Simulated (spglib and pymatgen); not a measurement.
## Mg₃Pd: one structure

Space group P6₃/mmc (No. 194); a = b = 4.635 Å, c = 8.305 Å, α = β = 90.00°, γ = 120.00°

| atom | site | symmetry | x | y | z |
|---|---|---|---|---|---|
| Mg | 2b | -6m2 | 0.0000 | 0.0000 | 0.2500 |
| Mg | 4f | 3m. | 0.6667 | 0.3333 | 0.0761 |
| Pd | 2c | -6m2 | 0.3333 | 0.6667 | 0.2500 |

Q: Which reflections appear in the electron diffraction pattern down [112]?

A: one of each Friedel pair, out to 1.00 1/Å (kinematic intensities, thin crystal, no double diffraction; above 0.5 % of the strongest):

```
hkl      g (1/Å)  d (Å)  I (%)
-------  -------  -----  -----
1 -1 0     0.249  4.014     29
2 -2 0     0.498  2.007     15
2 0 -1     0.513  1.951     20
0 2 -1     0.513  1.951     20
3 -1 -1    0.670  1.492     13
1 -3 1     0.670  1.492     13
3 -3 0     0.747  1.338    100
2 2 -2     0.896  1.116     16
4 -4 0     0.997  1.003    3.3
```

Structure: Materials Project mp-1079229, relaxed with DFT. By spglib and pymatgen, symprec 0.01 Å.
